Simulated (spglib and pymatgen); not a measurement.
## In$_{2}$Si$_{2}$O$_{7}$: one structure

In$_{2}$Si$_{2}$O$_{7}$: monoclinic, a = 6.6538 Å, b = 8.6400 Å, c = 4.7174 Å, α = 90.00°, β = 102.83°, γ = 90.00°.

**Question.** Compute d for (-1 3 2) and (1 3 -1) and their interplanar angle.

**Answer.** d(-1 3 2) = 1.815 Å, d(1 3 -1) = 2.379 Å, angle between normals 83.9°; both lie in the zone [-9 1 -6].

**Question.** Compute d for (3 1 -1) and (0 1 -1) and their interplanar angle.

**Answer.** d(3 1 -1) = 2.086 Å, d(0 1 -1) = 4.060 Å, angle between normals 71.1°; both lie in the zone [011].

**Question.** Compute d for (3 -1 -2) and (0 -1 1) and their interplanar angle.

**Answer.** d(3 -1 -2) = 1.749 Å, d(0 -1 1) = 4.060 Å, angle between normals 114.7°; both lie in the zone [-1 -1 -1].

Coordinates from mp-2874 of the Materials Project (computed, not measured). (spglib and pymatgen; tolerance 0.01 Å.)
